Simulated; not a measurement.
A self-consistent single point of a (001) slab of Ru (cut from a parent of space group no. 194; 4 atoms in the cell) with the unnamed code.

Computed with PBE, PAW files (plane waves; the unnamed code).

```
Ru
1.0
    2.70783     0.00000     0.00000
   -1.35391     2.34505     0.00000
    0.00000     0.00000    20.40220
Ru
4
Direct
  0.31070   0.64228   0.44601
  0.66200   0.31381   0.33900
  0.37970   0.67762   0.65922
  0.64761   0.36629   0.55576
```

Reference input (self-consistent single point, DFT, PBE, plane waves, PAW files): basis.ecutwfc = 30.9 Ry; kpoints.mp_grid.grid = 9 9 1; hamiltonian.xc = pbe; hamiltonian.pseudopotentials = {kind: paw} (an earlier, softer set of the program's PAW files); scf.occupations.method = cold; scf.occupations.width = 0.01 Ry. This run's input differs from it in these lines:

Input for the unnamed code:
```diff
@@ -12,3 +12,3 @@
 basis:
-  ecutwfc: 30.9 Ry
+  ecutwfc: 35.6 Ry
 kpoints:
```

Output, abridged:

```
SCF iter   1: F=—  HF=-23515.202304 eV  |F-HF|=—  |Δ(HF+E_count)|=         —  Δρ=7.61e-2  dr2=9.88e0  ethr=3.10e-3  ⟨swp⟩=7.9  Hψ=6968  notcnv=0
all-band conjugate gradients solve this SCF's bands
preconditioner: auto → LDOS
SCF iter   2: F=—  HF=-23515.092593 eV  |F-HF|=—  |Δ(HF+E_count)|=   1.10e-1  S|Δr|=    0.00e0  Δρ=7.72e-2  dr2=8.99e0  ethr=3.10e-3  ⟨swp⟩=3.8  Hψ=4483  notcnv=0  defer=45
   [... lines left out ...]
SCF iter   8: F=—  HF=-23512.630885 eV  |F-HF|=—  |Δ(HF+E_count)|=   5.41e-6  S|Δr|=    0.00e0  Δρ=3.45e-5  dr2=3.04e-6  ethr=1.87e-8  ⟨swp⟩=3.0  Hψ=3206  notcnv=0  defer=35
SCF iter   9: F=—  HF=-23512.630885 eV  |F-HF|=—  |Δ(HF+E_count)|=   4.92e-7  S|Δr|=    0.00e0  Δρ=1.13e-5  dr2=2.94e-7  ethr=4.75e-9  ⟨swp⟩=2.0  Hψ=2201  notcnv=0  defer=35
SCF iter  10: F=-23512.630885 eV  HF=-23512.630885 eV  |F-HF|=3.11e-8  |Δ(HF+E_count)|=   1.10e-8  S|Δr|=    0.00e0  Δρ=3.78e-6  dr2=5.60e-8  ethr=1.56e-10  ⟨swp⟩=12.6  Hψ=7909  notcnv=0
SCF 1 converged in 10 iterations: F = -23512.630885 eV  dr2 = 5.60e-8
Stability not checked (fill_not_monotonic)
Free energy (F): -23512.630885 eV
Internal energy: -23512.629039 eV  (E = F + TS)
E sigma→0 (E₀):  -23512.630270 eV
Entropy (-TS):   -0.001846 eV (-0.462 meV/atom)
Fermi energy:    6.913921 eV
--- Forces (eV/Å), atoms counted from 1 ---
  atom   1  Ru    -0.07819574     0.40667034    -0.17563521
  atom   2  Ru    -0.13186883    -0.04256542     0.99223042
  atom   3  Ru    -0.64659300     0.23894632    -0.19428817
  atom   4  Ru     0.85665774    -0.60305112    -0.62234226
--- Stress (GPa, compression-positive) ---
       -3.364132      -0.498671      -0.750148
       -0.498671      -4.233015      -0.269591
       -0.750148      -0.269591      -5.447664
  P = ⅓ Tr σ = -4.3483 GPa (-43.483 kbar)
  The stress holds the Pulay correction. Without it, at fixed plane waves, as pw.x and ABINIT print it: P = -4.3704 GPa
```

The run converged in 10 iterations. Against the reference run the free energy goes down by 2.1 meV/atom and the largest force hardly changes (1.220 to 1.219 eV/Å).

The starting cell comes from a database of computed structures (which also holds hypothetical and non-ambient phases and stackings), without a prior relaxation at this level. The slab is cut from that crystal, and its faces are unrelaxed. Its atoms were displaced at random. Spin polarisation is off. Forces in this geometry exceed 1 eV/Å.

Cost on one core of a shared machine: roughly 30 s.
